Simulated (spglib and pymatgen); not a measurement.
## FeSO4 structure problem

```yaml
crystal:
  lattice:
    - [8.70362, 0.00000, 0.00000]
    - [0.00000, 6.74734, 0.00000]
    - [0.00000, 0.00000, 4.78237]
  atoms:
    - { symbol: Fe, position: [0.50000, 0.50000, 0.50000] }
    - { symbol: Fe, position: [0.00000, 0.50000, 0.00000] }
    - { symbol: Fe, position: [0.00000, 0.00000, 0.00000] }
    - { symbol: Fe, position: [0.50000, 0.00000, 0.50000] }
    - { symbol: S, position: [0.82235, 0.75000, 0.52414] }
    - { symbol: S, position: [0.17765, 0.25000, 0.47586] }
    - { symbol: S, position: [0.67765, 0.25000, 0.02414] }
    - { symbol: S, position: [0.32235, 0.75000, 0.97586] }
    - { symbol: O, position: [0.87888, 0.75000, 0.23244] }
    - { symbol: O, position: [0.12112, 0.25000, 0.76756] }
    - { symbol: O, position: [0.62112, 0.25000, 0.73244] }
    - { symbol: O, position: [0.37888, 0.75000, 0.26756] }
    - { symbol: O, position: [0.65078, 0.75000, 0.53220] }
    - { symbol: O, position: [0.34922, 0.25000, 0.46780] }
    - { symbol: O, position: [0.84922, 0.25000, 0.03220] }
    - { symbol: O, position: [0.15078, 0.75000, 0.96780] }
    - { symbol: O, position: [0.37468, 0.93055, 0.83562] }
    - { symbol: O, position: [0.62532, 0.06945, 0.16438] }
    - { symbol: O, position: [0.12532, 0.06945, 0.33562] }
    - { symbol: O, position: [0.87468, 0.93055, 0.66438] }
    - { symbol: O, position: [0.87468, 0.56945, 0.66438] }
    - { symbol: O, position: [0.12532, 0.43055, 0.33562] }
    - { symbol: O, position: [0.62532, 0.43055, 0.16438] }
    - { symbol: O, position: [0.37468, 0.56945, 0.83562] }
```

**Question.** Give the reciprocal lattice vectors (with 2π) and the volume of the Brillouin zone.

**Answer.** rows in 1/Å:
```
0.7219  0.0000  0.0000
0.0000  0.9312  0.0000
0.0000  0.0000  1.3138
```

Zone volume 0.8832 Å⁻³.

**Question.** Reduce the Γ-centred 5×7×9 Monkhorst–Pack mesh by symmetry and time reversal: how many points are left?

**Answer.** 60 of 315.

Coordinates from mp-19254 of the Materials Project (computed, not measured). (spglib and pymatgen; tolerance 0.01 Å.)
